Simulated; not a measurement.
Input (MP2/6-31G*):

Input for the program:
```yaml
crystal:
  periodic: [false, false, false]
  atoms:
    - {symbol: Li, position_ang: [-1.19907200, -0.85376900, 0.01581400]}
    - {symbol: Li, position_ang: [1.58419000, -0.95596900, -0.00583800]}
    - {symbol: Li, position_ang: [-0.38511700, 1.80973800, -0.00997600]}
basis:
  gaussian:
    orbitals: 6-31G*
magnetization: {spin_polarized: true, initial_magnetization: 1}
correlation: {method: mp2, electrons: outside_noble_gas}
relax: {f_tol: 0.003, max_steps: 120}
```

From the output:

```
these checks for a lower state are left out or cut short: starts, cluster_reference, orbital_swaps, neighbouring_geometries, increment
integrals: 0.01 GiB planned
485 factors; integrals over basis functions are off by at most 1.3e-4 eV
mean field: 0.07 GiB planned
mean field -607.16977990 eV, -22.3130778570 hartree, gradient 3.0e-6 eV, S^2 1.181556; 0 other end points of the search recorded, 0 dependent functions left out
3 core orbitals not correlated
reference -607.16977990 eV, -22.3130778570 hartree; 2, 1 occupied and 40, 41 virtual orbitals, 485 factors
densities: 0.06 GiB planned
second order -0.40689456 eV of doubles, -0.00000000 eV of singles
the calculation of the forces begins
relax step   3: F+E_penalty+E_count = -607.57667446 eV  Δ(F+E_penalty+E_count) = -5.551e-4 eV  max|allowed force component| = 1.805e-3 eV/Å  Δτ_max = 0.0170 Å  (38 SCF iters, accepted)
these checks for a lower state are left out or cut short: cluster_reference
integrals: 0.01 GiB planned
485 factors; integrals over basis functions are off by at most 1.3e-4 eV
mean field: 0.07 GiB planned
mean field evaluation 128: about -607.1698 eV, gradient 5.0e-4 eV
mean field evaluation 160: about -606.7124 eV, gradient 2.3e0 eV
mean field evaluation 192: about -606.7530 eV, gradient 8.1e-1 eV
mean field -607.16977990 eV, -22.3130778570 hartree, gradient 3.0e-6 eV, S^2 1.181556; 14 other end points of the search recorded, 0 dependent functions left out
3 core orbitals not correlated
reference -607.16977990 eV, -22.3130778570 hartree; 2, 1 occupied and 40, 41 virtual orbitals, 485 factors
densities: 0.06 GiB planned
second order -0.40689456 eV of doubles, -0.00000000 eV of singles
the calculation of the forces begins
Total energy: -607.57667446 eV, -22.3280309562 hartree
Atom 0 at    -1.214683    -0.864885     0.016020 Å, force    -0.000318    -0.000227     0.000004 eV/Å
Atom 1 at     1.611802    -0.978228    -0.005899 Å, force     0.001364    -0.001579     0.000000 eV/Å
Atom 2 at    -0.397118     1.843112    -0.010121 Å, force    -0.001045     0.001805    -0.000005 eV/Å
Dipole moment:     0.157836     0.112383    -0.002082 e Å
Checks for a lower state left out: cluster_reference
```

The geometry given is a B3LYP-D3(BJ)/def2-TZVP minimum.

The determinant is spin-contaminated: <S^2> is 1.18 against 0.75 for a pure state.
